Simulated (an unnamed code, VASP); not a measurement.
# PbO (Litharge): VASP beside the unnamed code, part 2 of 2

Aim: how closely do two programs agree when they are given the same cell, functional and k mesh?

VASP 6.6.1 and the unnamed code.

So far: The structure; VASP: band structure, HSE03.

**3. The unnamed code: band structure, HSE03**

Level of this step: the unnamed code beside VASP: Kohn-Sham DFT, plane waves, HSE03 (unnamed code).

The unnamed code runs on its default PAW (the set named soft_2) files.

The same cell, functional, mesh and smearing now go to the unnamed code, which takes its cutoff from its data sets.

input.yaml reads:

```yaml
crystal:
  lattice:
    - [3.9776877762, 0.0, 0.0]
    - [0.0, 3.9776877762, 0.0]
    - [0.0, 0.0, 5.0259]
  atoms:
    - { symbol: Pb, position: [0.0, 0.5, 0.7655] }
    - { symbol: Pb, position: [0.5, 0.0, 0.2345] }
    - { symbol: O, position: [0.5, 0.5, 0.0] }
    - { symbol: O, position: [0.0, 0.0, 0.0] }
hamiltonian:
  xc: { exchange: pbe, correlation: pbe, exx: { coeff: 0.25, omega: 0.3 } }
  pseudopotentials: { kind: paw }
kpoints:
  mp_grid: { grid: [4, 4, 3] }
  band_path:
    path:
      - [0.0, 0.0, 0.0]
      - [0.0, 0.1, 0.0]
      - [0.0, 0.4, 0.0]
      - [0.3, 0.5, 0.0]
      - [0.5, 0.5, 0.0]
      - [0.3, 0.3, 0.0]
      - [0.0, 0.0, 0.1]
      - [0.0, 0.0, 0.5]
      - [0.0, 0.4, 0.5]
      - [0.3, 0.5, 0.5]
      - [0.3, 0.3, 0.5]
      - [0.0, 0.5, 0.1]
      - [0.5, 0.5, 0.0]
      - [0.5, 0.5, 0.5]
    npoints: 1
scf:
  occupations: { method: gaussian, width: 0.02 }
  n_extra_bands: 8
output:
  forces: true
  stress: true
  eigenvalues: true
```

Started as:

```sh
> dft run input.yaml --threads 4 --pin off --max-ram 9216MiB --backend cpu --events-out ev --progress --plain --runs-dir out
```

Numbers of over 12 decimals in the logs are rounded to 6 here.

Log:

```text
Warning: output.stress: scf.convergence.dr2_threshold = 1e-7 eV (the SCF's general default) is looser than the 4e-10 eV advised for a printed stress (1e-10 eV for each atom of the cell: 4). What an SCF threshold leaves in a stress goes as its square root, and in the free energy as the threshold itself, and one threshold admits the most on a small cell: [figures from the program's tests cut] Set scf.convergence.dr2_threshold to 4e-10 eV or tighter. The threshold is an SCF's pass mark: one that does not reach it within its budget of iterations ends unconverged, or closes short of it on a stop that the run arms, and scf.convergence.dr2_threshold's page says what that costs each kind of run
Warning: output.stress: scf.exx.energy_threshold = 1e-6 eV is looser than the 4e-8 eV advised for a stress under a hybrid functional (1e-8 eV for each atom of the cell: 4). Every SCF of the exchange loop can meet its threshold on dr2 while the loop round them stops early: no threshold on dr2 bounds what that leaves in the stress. Set scf.exx.energy_threshold to 4e-8 eV or tighter. The threshold is the loop's pass mark: a loop that does not reach it within its budget of cycles ends unconverged, and scf.exx.energy_threshold's page has the law
scf.n_extra_bands = 8 over 20 filled bands (N_el = 40.0): the run solves 28 bands
Engine: dft, aarch64-unknown-linux-gnu
Pseudopotentials: kind: paw
Pseudopotential: Pb, paw, valence charge 14, recommended cutoff 420 eV (normal), Pb.paw
Pseudopotential: O, paw, valence charge 6, recommended cutoff 420 eV (normal), O.paw
Functional definition: unnamed
  parameter a_1 = 0.25
  parameter omega_1 = 0.3/angstrom
  exchange = pbe_x + (-a_1)*pbe_x_sr(omega_1) + a_1*exact_x_sr(omega_1)
  correlation = pbe_c
Crystal: 4 atoms, lattice volume = 79.520 Å³
Basis set: ecut = 420 eV, 1577 PW (Γ), exchange–correlation on 54×54×72 points (8 copies of the dense FFT grid, shifted against one another)
Bands: 28, of which v1, the nominal top of the filled ones, is band 20 counted from 1 (19 counted from 0)
Symmetry: 16 space group operations
Space group: P4/nmm (ITA 129), of the structure as read, at distance tolerance 4.3e-5 Å
k-points: 12 of 48
Non-local potential: Pb, projectors of the file, l = 0: 2, l = 1: 2, l = 2: 2, l = 3: 2
Non-local potential: O, projectors of the file, l = 0: 2, l = 1: 2, l = 2: 1
PAW form: soft (Blöchl's): semilocal exchange-correlation on the pseudo side does not see the compensation charge
PAW frozen core: Pb, regenerated for the run's functional, and the local potential with it (the file was generated under x = pbe(κ = 0.804, μ = 0.219515), c = pbe(β = 0.066725))
PAW frozen core: O, regenerated for the run's functional, and the local potential with it (the file was generated under x = pbe(κ = 0.804, μ = 0.219515), c = pbe(β = 0.066725))
PAW one-centre angular grid: Pb, 590 points (default); XC on 64 Gauss nodes
PAW one-centre angular grid: O, 110 points (default); XC on 96 Gauss nodes
Initial density: superposition of atomic densities (neutral atoms: chi_scale 0, normalization atom), corrected by the library's trained network
Initial wavefunctions: pseudopotential atomic-orbital guess
Functional: x = pbe(κ = 0.804, μ = 0.219515), c = pbe(β = 0.066725), warm-up for x = pbe(κ = 0.804, μ = 0.219515) + 0.25 (exact − pbe) at short range (hse, ω = 0.3 Å⁻¹), c = pbe(β = 0.066725)
SCF iter   1: F=—  HF=-24947.049381 eV  |F-HF|=—  |Δ(HF+E_count)|=         —  Δρ=1.67e-3  dr2=1.62e-3  ethr=1.77e-3  ⟨swp⟩=12.7  Hψ=1609  notcnv=0
preconditioner: auto → none  [insulator: Δε(μ)=1.262 eV  Ē_g=17.476 eV  σ=0.020 eV  W_gap=1.00  n_scr=18 (ndim 8)  ℏωp=26.3 eV  f_vac=0.038  D(μ)=0.00/eV (n_scr^D=0)]
SCF iter   2: F=—  HF=-24947.050049 eV  |F-HF|=—  |Δ(HF+E_count)|=   6.69e-4  Δρ=8.29e-4  dr2=1.84e-4  ethr=4.04e-6  ⟨swp⟩=4.9  Hψ=1086  notcnv=0  defer=1
SCF iter   3: F=-24947.050180 eV  HF=-24947.050172 eV  |F-HF|=7.70e-6  |Δ(HF+E_count)|=   1.23e-4  Δρ=4.18e-4  dr2=8.48e-5  ethr=4.61e-7  ⟨swp⟩=3.1  Hψ=669  notcnv=0
SCF 1 stopped early in 3 iterations: F = -24947.050180 eV  dr2 = 8.48e-5
  greatest PAW one-centre occupation: 0.983 electrons in one spin orbital (limit 2), on the Pb atom at site 1 (counted from 0), in its partial waves of l = 2
Initial density: handed on by an earlier stage of this run
Initial wavefunctions: those handed on with the density
Functional: x = pbe(κ = 0.804, μ = 0.219515) + 0.25 (exact − pbe) at short range (hse, ω = 0.3 Å⁻¹), c = pbe(β = 0.066725)
Exchange kernel: α = 0.2500, screened, ω = 0.3000 Å⁻¹, Wigner–Seitz truncation, v(0) = 502.4530 eV·Å³, q-mesh 4×4×3, nearest image of the exchange supercell L = 15.08 Å, pair-density grid 20×20×24, without the augmentation charges, whose exchange is taken in its separable form by FFT convolution over the k-point mesh (sized by the pseudopotential files, 27×27×36 at the most), smooth part of the exact exchange by density-matrix convolution
Frozen-core exchange: fock
SCF iter   1: F=—  HF=-24953.530012 eV  |F-HF|=—  |Δ(HF+E_count)|=         —  Δρ=9.22e-3  dr2=8.15e-2  ethr=2.12e-6  ⟨swp⟩=6.6  Hψ=1610  notcnv=0
preconditioner: auto → none  [insulator: Δε(μ)=1.867 eV  Ē_g=19.431 eV  σ=0.020 eV  W_gap=1.00  n_scr=18 (ndim 8)  ℏωp=26.3 eV  f_vac=0.039  D(μ)=0.00/eV (n_scr^D=0)]
[...]
iter 7 solved again at ethr=3.50e-9 eV; its pass at ethr=1.19e-7 eV (dr2=1.40e-6 eV) is discarded
SCF iter   7: F=-24953.519728 eV  HF=-24953.519729 eV  |F-HF|=6.52e-7  |Δ(HF+E_count)|=   9.10e-6  Δρ=4.21e-5  dr2=2.46e-6  ethr=3.50e-9  ⟨swp⟩=4.0  Hψ=1477  notcnv=0
eigensolver tolerance schedule: the retry pair's looser diagonalisation over-reported the residual by 0.25 of it (diagonalisation noise at 0.26 of the residual, at the tolerance the schedule requests for it); recorded, not acted on — ethr = c·dr2/N_el stays at c = 1.0e-1
SCF 2 stopped early in 7 iterations: F = -24953.519728 eV  dr2 = 2.46e-6
  Residual-converged pass: ⟨swp⟩=3.8  Hψ=799  notcnv=0  max |occ|·‖R‖ = 6.5e-6 eV (tolerance 6.7e-6 eV)  dr2=2.43e-6  dr2_onsite=1.26e-7  max |Δocc| = 0.0e0
hybrid outer 1: dexx = +1.332e-2 eV, tail = 3.30e-5 eV
Exchange kernel: α = 0.2500, screened, ω = 0.3000 Å⁻¹, Wigner–Seitz truncation, v(0) = 502.4530 eV·Å³, q-mesh 4×4×3, nearest image of the exchange supercell L = 15.08 Å, pair-density grid 20×20×24, without the augmentation charges, whose exchange is taken in its separable form by FFT convolution over the k-point mesh (sized by the pseudopotential files, 27×27×36 at the most), smooth part of the exact exchange by density-matrix convolution
Frozen-core exchange: fock
SCF iter   1: F=—  HF=-24953.519487 eV  |F-HF|=—  |Δ(HF+E_count)|=         —  Δρ=1.10e-4  dr2=1.08e-5  ethr=4.13e-7  ⟨swp⟩=2.7  Hψ=683  notcnv=0
preconditioner: auto → none  [insulator: Δε(μ)=1.767 eV  Ē_g=19.372 eV  σ=0.020 eV  W_gap=1.00  n_scr=18 (ndim 8)  ℏωp=26.3 eV  f_vac=0.042  D(μ)=0.00/eV (n_scr^D=0)]
SCF iter   2: F=—  HF=-24953.519486 eV  |F-HF|=—  |Δ(HF+E_count)|=   1.57e-6  Δρ=1.59e-5  dr2=1.29e-7  ethr=2.50e-8  ⟨swp⟩=3.5  Hψ=739  notcnv=0
SCF iter   3: F=—  HF=-24953.519486 eV  |F-HF|=—  |Δ(HF+E_count)|=   5.06e-7  Δρ=1.01e-5  dr2=4.40e-8  ethr=1.22e-10  ⟨swp⟩=4.2  Hψ=1188  notcnv=0
SCF iter   4: F=—  HF=-24953.519486 eV  |F-HF|=—  |Δ(HF+E_count)|=   2.19e-9  Δρ=3.44e-6  dr2=3.36e-9  ethr=9.18e-11  ⟨swp⟩=2.0  Hψ=577  notcnv=0
SCF iter   5: F=-24953.519486 eV  HF=-24953.519486 eV  |F-HF|=4.84e-10  |Δ(HF+E_count)|=   1.06e-8  Δρ=8.66e-7  dr2=6.34e-10  ethr=6.42e-12  ⟨swp⟩=4.0  Hψ=877  notcnv=0
SCF 3 converged in 5 iterations: F = -24953.519486 eV  dr2 = 6.34e-10
  Residual-converged pass: ⟨swp⟩=3.0  Hψ=726  notcnv=0  max |occ|·‖R‖ = 5.4e-7 eV (tolerance 6.3e-7 eV)  dr2=6.41e-10  dr2_onsite=8.50e-11  max |Δocc| = 0.0e0
hybrid outer 2: dexx = +4.096e-7 eV, tail = 9.55e-9 eV, Δε = 3.07e-3 eV (about 6.57e-5 eV left of the loop's levels), ΔF = 2.34e-2 eV/Å (tail 2.24e-3)
Exchange kernel: α = 0.2500, screened, ω = 0.3000 Å⁻¹, Wigner–Seitz truncation, v(0) = 502.4530 eV·Å³, q-mesh 4×4×3, nearest image of the exchange supercell L = 15.08 Å, pair-density grid 20×20×24, without the augmentation charges, whose exchange is taken in its separable form by FFT convolution over the k-point mesh (sized by the pseudopotential files, 27×27×36 at the most), smooth part of the exact exchange by density-matrix convolution
Frozen-core exchange: fock
SCF iter   1: F=—  HF=-24953.519486 eV  |F-HF|=—  |Δ(HF+E_count)|=         —  Δρ=1.57e-6  dr2=1.90e-9  ethr=1.19e-10  ⟨swp⟩=4.6  Hψ=844  notcnv=0
preconditioner: auto → none  [insulator: Δε(μ)=1.769 eV  Ē_g=19.373 eV  σ=0.020 eV  W_gap=1.00  n_scr=18 (ndim 8)  ℏωp=26.3 eV  f_vac=0.042  D(μ)=0.00/eV (n_scr^D=0)]
SCF iter   2: F=-24953.519486 eV  HF=-24953.519486 eV  |F-HF|=1.09e-11  |Δ(HF+E_count)|=  2.76e-10  Δρ=2.71e-7  dr2=6.94e-11  ethr=4.42e-12  ⟨swp⟩=3.3  Hψ=705  notcnv=0
SCF 4 converged in 2 iterations: F = -24953.519486 eV  dr2 = 6.94e-11
  Residual-converged pass: ⟨swp⟩=3.8  Hψ=851  notcnv=0  max |occ|·‖R‖ = 3.4e-7 eV (tolerance 3.5e-7 eV)  dr2=6.20e-11  dr2_onsite=5.40e-12  max |Δocc| = 0.0e0
hybrid outer 3: dexx = +1.678e-10 eV, tail = 1.55e-10 eV, Δε = 3.25e-5 eV (about 5.67e-6 eV left of the loop's levels), ΔF = 1.02e-4 eV/Å (tail 2.79e-4)
NSCF: frozen V_eff on 14 k-points
hybrid SCF converged: 3 outer / 14 inner (+3 warm-up), last move |dexx| = 1.68e-10 eV, tail = 1.55e-10 eV
Stability not checked: this state was not tested for a lower state beside it, because the functional holds exact exchange (a hybrid, or Hartree-Fock), whose exchange loop this test does not read (fock_operator; see scf.lower_state_search)
Free energy (F): -24953.519486 eV
Frozen-core exchange: fock
Harris-Foulkes:  -24953.519486 eV  (|F-HF|=1.09e-11)
Internal energy: -24953.519486 eV  (E = F + TS)
E sigma→0 (E₀):  -24953.519486 eV
Fermi energy:    9.007958 eV
--- Per-component energies (eV) ---
  E_band       = -165.205729
  E_kinetic    = 929.956129
  E_local      = -3137.960439  (includes V_loc(G=0)·N_el)
  E_nonlocal   = 796.243376
  E_hartree    = 1256.813441
  E_xc         = -475.882353
  E_vxc        = -365.361185  (∫ρ·V_xc dr)
  E_exx        = -94.593448  (= α·E_x^exact, valence–valence)
  E_paw        = -21157.485937  (= ΣΔE_a)
  E_vpaw       = -712.528420  (= ΣTr[D̂ρ^β])
  E_aug_tail   = 0.004766  (compensation charges beyond the density's cutoff)
  E_ewald      = -3071.178245
  E_core_change = 0.563221  (= ΣΔE_core)
  E_smearing   = -0.000000  (= −TS)
  E_closure    = 0.000001  (closes the sum)
  Σ components = -24953.519486   (vs F -24953.519486, Δ=0.00e0)
--- Forces (eV/Å), atoms counted from 1 ---
  atom   1  Pb     0.00000000     0.00000000     0.11544642
  atom   2  Pb     0.00000000     0.00000000    -0.11544642
  atom   3  O      0.00000000     0.00000000     0.00000000
  atom   4  O      0.00000000     0.00000000    -0.00000000
  max |Σ_I F_I| component: 0.00e0 eV/Å
--- Stress (GPa, compression-positive) ---
        1.098736       0.000000       0.000000
        0.000000       1.098736       0.000000
        0.000000       0.000000       1.357238
  P = ⅓ Tr σ = 1.1849 GPa (11.849 kbar)
--- Band table (eV; the first three rows and the last of 12) ---
  k-point 0: bands = [... 16 lower, 5.9154, 5.9509, 5.9509, 8.1236, 11.1826, 14.3215, 14.5773, 14.5773, ... 4 higher]
  k-point 1: bands = [... 16 lower, 5.8842, 5.9356, 5.9356, 7.3553, 10.7600, 13.1227, 13.1227, 13.4237, ... 4 higher]
  k-point 2: bands = [... 16 lower, 5.1584, 5.5189, 5.7124, 7.8675, 12.3789, 12.4075, 14.4048, 14.9277, ... 4 higher]
  k-point 11: bands = [... 16 lower, 5.8745, 5.8745, 6.6346, 6.6346, 11.2829, 11.2829, 14.6308, 14.6308, ... 4 higher]
```

The job ended after 47 s (4 threads of Arm Neoverse V1, shared host; peak memory 1.1 GiB; 2.8 min of CPU time).

**4. Side by side**

Known differences besides the PAW data sets themselves: exact exchange at q = 0 is treated differently, which shows on coarse meshes; VASP keeps PBE cores, the unnamed code makes them for the functional; the cutoff is 420 eV in the unnamed code and 520 eV in VASP; VASP takes a coarser grid for exact exchange (PRECFOCK = Fast). Total energies have different zeros and are not compared.

Compared:

| quantity | unnamed code | VASP | difference |
| --- | --- | --- | --- |
| gap over the path points (eV) | 1.768 | 1.774 | -0.006 |

Forces (eV/Å; atoms numbered as in POSCAR):

| atom | unnamed code x, y, z | VASP x, y, z |
| --- | --- | --- |
| Pb1 | 0.000, 0.000, 0.115 | 0.000, 0.000, 0.050 |
| Pb2 | 0.000, 0.000, -0.115 | 0.000, 0.000, -0.050 |
| O3 | 0.000, 0.000, 0.000 | 0.000, 0.000, 0.000 |
| O4 | 0.000, 0.000, 0.000 | 0.000, 0.000, 0.000 |

Levels at points of the path, from each program's valence-band top (eV; 4 filled, then empty):

| k (reciprocal lattice) | unnamed code | VASP |
| --- | --- | --- |
| 0.000 0.000 0.000 | -2.21 -2.17 -2.17 0.00 3.06 6.20 6.45 | -2.21 -2.17 -2.17 0.00 3.04 6.18 6.46 |
| 0.000 0.100 0.000 | -2.47 -2.25 -2.15 0.00 3.35 5.53 6.51 | -2.47 -2.25 -2.15 0.00 3.33 5.53 6.52 |
| 0.000 0.400 0.000 | -3.34 -3.17 -2.40 -1.16 3.93 4.31 6.88 | -3.34 -3.18 -2.39 -1.15 3.92 4.30 6.88 |
| 0.300 0.500 0.000 | -2.28 -2.28 -1.70 -1.70 2.75 2.75 6.15 | -2.27 -2.27 -1.70 -1.70 2.76 2.76 6.15 |
| 0.500 0.500 0.000 | -1.80 -1.80 -1.49 -1.49 1.77 1.77 6.02 | -1.79 -1.79 -1.49 -1.49 1.77 1.77 6.01 |
| 0.300 0.300 0.000 | -3.01 -2.99 -1.66 -0.88 3.16 3.60 5.65 | -3.02 -2.98 -1.66 -0.87 3.16 3.60 5.65 |
| 0.000 0.000 0.100 | -2.21 -2.17 -2.17 -0.07 2.96 6.10 6.10 | -2.21 -2.17 -2.17 -0.07 2.94 6.10 6.10 |
| 0.000 0.000 0.500 | -2.25 -2.19 -2.19 -1.20 2.63 4.73 4.73 | -2.25 -2.19 -2.19 -1.19 2.60 4.74 4.74 |
| 0.000 0.400 0.500 | -3.61 -3.17 -1.25 -1.19 3.18 4.14 6.36 | -3.61 -3.17 -1.25 -1.18 3.18 4.13 6.37 |
| 0.300 0.500 0.500 | -1.99 -1.99 -1.86 -1.86 4.20 4.20 5.12 | -1.99 -1.99 -1.85 -1.85 4.20 4.20 5.12 |

The forces differ by 27 meV/Å r.m.s., which is 129.0 % of the r.m.s. force of 0.02 eV/Å (both taken over all components). Among the levels compared (up to four filled and three empty ones at each point), filled levels agree within 10 meV and empty ones within 31 meV.

**5. Looking for the cause**

The difference is large enough to ask for its cause, so further runs change the set-up of one program at a time, as the table lists.

| run | r.m.s. force difference (meV/Å) |
| --- | --- |
| as above | 27 |
| cores kept as stored, as VASP does | 26 |
| norm-conserving potentials (cutoff 1240 eV) | 87 |

Wall times of the further runs, in the table's order: the unnamed code 46 s and the unnamed code 2.8 min, on 4 threads of Arm Neoverse V1, shared host.

**6. What came out**

```
r.m.s. force difference (band structure, HSE03) : 27 meV/Å
```

The r.m.s. force difference is 27 meV/Å (band structure, HSE03), beyond the 12 meV/Å picked in this series as the mark of a large difference. For band structure, HSE03: no further run halves the r.m.s. force difference (one raises it to 87 meV/Å); only the unnamed code's side was varied. 1 further run on this material is not shown. How closely two codes agree says nothing of how well the functional describes the real material.

[Lines on the potential files, build, host, timing and source positions are cut from VASP's logs without a mark.]

[Logs are printed without paths, hosts, clocks, repeated set-up lines and the standing remarks that a program may print on its own settings, such as how far it seeks lower states.]

[Hosts, paths, dates, database ids (printed as entryN), source tags and the programs' standing remarks are cut or masked in the printed files.]
